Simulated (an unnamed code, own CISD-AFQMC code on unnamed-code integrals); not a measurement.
CH4Si, SMILES `C[SiH]` (excited triplet) (charge 0, multiplicity 3). This triplet is an excited state, 1.01 eV above the relaxed singlet at the level composite: frozen-core CCSD(T) with HF/cc-pVQZ and the correlation energy extrapolated as X^-3 from cc-pVTZ and cc-pVQZ, plus CCSDT(Q) minus CCSD(T) in cc-pVDZ // PBE0-D3(BJ)/def2-TZVP (unnamed code).

Z-matrix (Å, degrees):
```
C
H 1 1.0915
H 1 1.0924 2 108.26
H 1 1.0925 2 108.26 3 -118.32
Si 1 1.8843 2 109.86 4 -120.83
H 5 1.4906 1 118.91 2 179.90
```
Charge 0, spin multiplicity 3.

Frozen-core energies in cc-pVDZ from the unnamed code at a geometry from PBE0-D3(BJ)/def2-TZVP; the HF reference has <S^2> = 2.00 and the T1 diagnostic is 0.012.

```json
[
 {"level": "HF", "energy (Ha)": "-329.05554"},
 {"level": "MP2", "energy (Ha)": "-329.27095"},
 {"level": "CCSD", "energy (Ha)": "-329.30490"},
 {"level": "CCSD(T)", "energy (Ha)": "-329.31148"}
]
```

Problem. Estimate the energies of CCSDT, phaseless AFQMC, CISD trial (own CISD-AFQMC code on the unnamed code integrals; ±0.17 mHa) and CCSDT(Q), and give each level's difference from CCSDT(Q).

Solution. 
```
level                                                                             energy (Ha)  difference from CCSDT(Q) (mHa)
--------------------------------------------------------------------------------  -----------  ------------------------------
MP2                                                                                -329.27095                           41.74
CCSD                                                                               -329.30490                            7.79
CCSD(T)                                                                            -329.31148                            1.21
CCSDT                                                                              -329.31236                            0.33
phaseless AFQMC, CISD trial (own CISD-AFQMC code on the unnamed code integrals; ±0.17 mHa)   -329.31262                            0.07
CCSDT(Q)                                                                           -329.31269                            0.00
```
